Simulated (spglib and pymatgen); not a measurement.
```
Bi2Rh2O7
1.0
    0.00000     5.13564     5.13564
    5.13564     0.00000     5.13564
    5.13564     5.13564     0.00000
Bi Rh O
4 4 14
Direct
  0.12500   0.12500   0.12500
  0.62500   0.12500   0.12500
  0.12500   0.12500   0.62500
  0.12500   0.62500   0.12500
  0.62500   0.62500   0.62500
  0.12500   0.62500   0.62500
  0.62500   0.62500   0.12500
  0.62500   0.12500   0.62500
  0.25000   0.25000   0.25000
  0.00000   0.00000   0.00000
  0.29330   0.70670   0.29330
  0.54330   0.95670   0.95670
  0.70670   0.29330   0.70670
  0.95670   0.54330   0.54330
  0.29330   0.29330   0.70670
  0.95670   0.54330   0.95670
  0.70670   0.70670   0.29330
  0.54330   0.95670   0.54330
  0.70670   0.29330   0.29330
  0.95670   0.95670   0.54330
  0.29330   0.70670   0.70670
  0.54330   0.54330   0.95670
```

**Question.** Give the reciprocal lattice vectors (with 2π) and the volume of the Brillouin zone.

**Answer.** rows in 1/Å:
```
-0.6117   0.6117   0.6117
 0.6117  -0.6117   0.6117
 0.6117   0.6117  -0.6117
```

Zone volume 0.9156 Å⁻³.

**Question.** Reduce the Γ-centred 8×8×8 Monkhorst–Pack mesh by symmetry and time reversal: how many points are left?

**Answer.** 29 of 512.

Coordinates from mp-555225 of the Materials Project (computed, not measured). Worked out with spglib and pymatgen to 0.01 Å.
